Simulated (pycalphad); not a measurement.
An equivalent pycalphad script:

```python
from pycalphad import Database, equilibrium, calculate, variables as v
import numpy as np
db = Database('COST507.tdb')
comps = ['AL', 'CR', 'VA']
phases = ['AL11CR2', 'AL13CR2', 'AL4CR', 'AL8CR5_H', 'AL8CR5_L', 'AL9CR4_H', 'AL9CR4_L', 'ALCR2', 'BCC_A2', 'FCC_A1', 'LIQUID']
eq = equilibrium(db, comps, phases, {v.X('CR'): 0.164, v.T: np.arange(1850, 499, -40), v.P: 101325, v.N: 1}, output=['HM', 'SM'])
```

CALPHAD calculation (pycalphad, COST 507 light-alloy database (1999)), 1 atm. The database dates from 1999; later assessments differ in places, in temperatures and in the compounds included. Phase fractions are per mole of atoms. Diffusion is slow at the low end, where real alloys seldom reach equilibrium.

Results at three of the temperatures:

```
T = 1250.00 K, P = 101325 Pa, N = 1 mol of atoms
G = -68902 J/mol, H = 18987 J/mol, S = 70.31 J/(mol K)  (SER reference)
chemical potentials (J/mol): Al -63405, Cr -96927
phase             fraction      x(Al)      x(Cr)
AL4CR               0.6789     0.8000     0.2000
LIQUID              0.3211     0.9121     0.0879
```

```
T = 1210.00 K, P = 101325 Pa, N = 1 mol of atoms
G = -66151 J/mol, H = 12549 J/mol, S = 65.04 J/(mol K)  (SER reference)
chemical potentials (J/mol): Al -59768, Cr -98687
phase             fraction      x(Al)      x(Cr)
AL11CR2             0.7800     0.8462     0.1538
AL4CR               0.2200     0.8000     0.2000
```

```
T = 730.00 K, P = 101325 Pa, N = 1 mol of atoms
G = -38527 J/mol, H = -2809 J/mol, S = 48.93 J/(mol K)  (SER reference)
chemical potentials (J/mol): Al -28562, Cr -89328
phase             fraction      x(Al)      x(Cr)
AL11CR2             0.7800     0.8462     0.1538
AL4CR               0.2200     0.8000     0.2000
```

Changes of the phase set, refined by bisection:

| T (°C) | phases above | phases below |
|---|---|---|
| 1073.5 | LIQUID | AL9CR4_H + LIQUID |
| 1059.9 | AL9CR4_H + LIQUID | AL9CR4_L + LIQUID |
| 1024.9 | AL9CR4_L + LIQUID | AL4CR + LIQUID |
| 941.4 | AL4CR + LIQUID | AL11CR2 + AL4CR |

Database names, with the compositions (at.%) that they take in these runs: AL9CR4_L: Al 69 Cr 31; AL4CR: Al 80 Cr 20; AL11CR2: Al 85 Cr 15.
